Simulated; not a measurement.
Species: CH₅BSi, SMILES `BC=[SiH2]` (charge 0, multiplicity 1).

Question: Give a relaxed geometry from r2SCAN-D4/def2-TZVP.

Answer: This is not unique; one that fits is the end point of this relaxation, one of several conformers (outside a Z-matrix the atoms follow the SMILES, hydrogens last).
Bond lengths (Å): B1–C2 1.513, B1–H4 1.199, B1–H5 1.202, C2–Si3 1.718, C2–H6 1.087, Si3–H7 1.485, Si3–H8 1.476. Bond angles (°): C2–B1–H4 121.8, C2–B1–H5 119.8, H4–B1–H5 118.4, B1–C2–Si3 115.7, B1–C2–H6 123.0, Si3–C2–H6 121.2, C2–Si3–H7 125.8, C2–Si3–H8 121.1, H7–Si3–H8 113.1.
